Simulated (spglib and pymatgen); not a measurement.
Simulated powder pattern, Cu Kα1, λ = 1.54056 Å (kinematic, ideal powder, no thermal factors, no anomalous dispersion; the 14 strongest lines at most, above 1 %, up to 2θ = 90°):

```json
[
 {"2θ (°)": "22.04", "I/Imax (%)": "9.2"},
 {"2θ (°)": "26.12", "I/Imax (%)": "28"},
 {"2θ (°)": "30.29", "I/Imax (%)": "10"},
 {"2θ (°)": "31.84", "I/Imax (%)": "16"},
 {"2θ (°)": "32.31", "I/Imax (%)": "12"},
 {"2θ (°)": "33.44", "I/Imax (%)": "100"},
 {"2θ (°)": "38.58", "I/Imax (%)": "14"},
 {"2θ (°)": "41.72", "I/Imax (%)": "36"},
 {"2θ (°)": "46.00", "I/Imax (%)": "15"},
 {"2θ (°)": "49.89", "I/Imax (%)": "9.2"},
 {"2θ (°)": "53.73", "I/Imax (%)": "11"},
 {"2θ (°)": "60.47", "I/Imax (%)": "12"},
 {"2θ (°)": "63.83", "I/Imax (%)": "11"},
 {"2θ (°)": "70.89", "I/Imax (%)": "22"}
]
```

Q: Which structure gives this pattern?
(A) Nd2CdSb4, P-4m2 (No. 115), a = b = 4.3264 Å, c = 11.0732 Å, α = β = γ = 90.00°
(B) Ce2CdSb4, P-4m2 (No. 115), a = b = 4.3851 Å, c = 10.7384 Å, α = β = γ = 90.00°
(C) NdSbPd, P6₃/mmc (No. 194), a = b = 4.5852 Å, c = 8.0518 Å, α = β = 90.00°, γ = 120.00°
(D) Li3NdSb2, P-3m1 (No. 164), a = b = 4.5932 Å, c = 7.3457 Å, α = β = 90.00°, γ = 120.00°

A: A, Nd2CdSb4, P-4m2 (No. 115), a = b = 4.3264 Å, c = 11.0732 Å, α = β = γ = 90.00°

Other candidates: NdSbPd, DFT-relaxed, Materials Project mp-1018815; Ce2CdSb4, DFT-relaxed, Materials Project mp-1226843; Li3NdSb2, DFT-relaxed, Materials Project mp-1018769.

Structure: Materials Project mp-1220339, relaxed with DFT. (spglib and pymatgen; tolerance 0.01 Å.)
